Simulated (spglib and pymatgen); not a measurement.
Simulated powder pattern, Co Kα, λ = 1.79026 Å (kinematic, ideal powder, no thermal factors, no anomalous dispersion; the 14 strongest lines at most, above 1 %, up to 2θ = 90°):

```csv
2θ (°),I/Imax (%)
26.15,9.4
32.70,12
33.73,11
35.51,21
40.72,100
41.58,30
48.29,49
60.19,8.9
63.33,15
65.58,16
68.52,8.7
70.68,16
83.44,14
84.91,25
```

### Question
Which structure gives this pattern?
A) NdNiSb2, P4/nmm, origin choice 1 (No. 129), a = b = 4.3920 Å, c = 9.7876 Å, α = β = γ = 90.00°
B) Dy2SbO2, I4/mmm (No. 139), a = b = 3.8304 Å, c = 13.2630 Å, α = β = γ = 90.00°
C) DyNiSb2, P4/nmm, origin choice 1 (No. 129), a = b = 4.3769 Å, c = 9.2574 Å, α = β = γ = 90.00°
D) Tb2NiSb4, P-4m2 (No. 115), a = b = 4.3150 Å, c = 9.3888 Å, α = β = γ = 90.00°

### Answer
C, DyNiSb2, P4/nmm, origin choice 1 (No. 129), a = b = 4.3769 Å, c = 9.2574 Å, α = β = γ = 90.00°

Other candidates: NdNiSb2, DFT-relaxed, Materials Project mp-1078507; Dy2SbO2, DFT-relaxed, Materials Project mp-1178366; Tb2NiSb4, DFT-relaxed, Materials Project mp-1217712.

The structure is the DFT-relaxed one (GGA, GGA+U or r2SCAN) of Materials Project entry mp-1079636. Analysis: spglib and pymatgen, 0.01 Å.
